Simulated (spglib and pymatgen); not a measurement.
Space group P2₁/m (No. 11); a = 5.317 Å, b = 7.491 Å, c = 8.229 Å, α = γ = 90.00°, β = 92.43°

```
atom  site  symmetry       x       y       z
----  ----  --------  ------  ------  ------
Gd      2e         m  0.0336  0.2500  0.4349
Ta      2a        -1  0.0000  0.0000  0.0000
Ta      4f         1  0.4728  0.0074  0.6985
O       2e         m  0.0955  0.2500  0.9803
O       4f         1  0.8503  0.0616  0.2148
O       4f         1  0.2613  0.5408  0.4668
O       2e         m  0.3415  0.2500  0.6567
O       4f         1  0.3230  0.5539  0.1198
O       2e         m  0.4299  0.2500  0.3124
```

Problem. Which lines does a powder of this crystal give with Ag Kα radiation (λ = 0.560885 Å)?

Solution. Simulated powder pattern, Ag Kα, λ = 0.560885 Å (kinematic, ideal powder, no thermal factors, no anomalous dispersion; the 30 strongest lines at most, above 1 %, up to 2θ = 30°):

```tsv
2θ (°)	d (Å)	I/Imax (%)	hkl
7.35	4.378	27	(101)
8.59	3.745	64	(020)
9.44	3.408	24	(021)
9.69	3.320	100	(-1 0 2)
10.10	3.186	77	(102)
10.51	3.061	45	(120)
11.13	2.892	47	(-1 2 1)
11.31	2.846	83	(121)
11.63	2.769	15	(022)
11.75	2.740	29	(003)
12.12	2.656	60	(200)
12.96	2.484	39	(-1 2 2)
13.27	2.427	18	(122)
14.57	2.212	39	(023)
14.87	2.167	20	(220)
16.54	1.949	15	(-2 0 3)
17.23	1.873	38	(040)
18.67	1.729	17	(-2 2 3)
19.32	1.672	42	(223)
19.55	1.652	15	(-3 0 2)
19.80	1.631	32	(-1 4 2)
20.01	1.615	28	(142)
20.32	1.590	20	(-1 0 5)
20.71	1.560	32	(321)
20.90	1.546	15	(043)
21.12	1.531	31	(240)
21.30	1.518	16	(-2 2 4)
21.38	1.512	23	(-3 2 2)+(-2 4 1)
22.56	1.434	15	(125)
26.76	1.212	16	(-1 4 5)
```

Coordinates from mp-770998 of the Materials Project (computed, not measured). By spglib and pymatgen, symprec 0.01 Å.
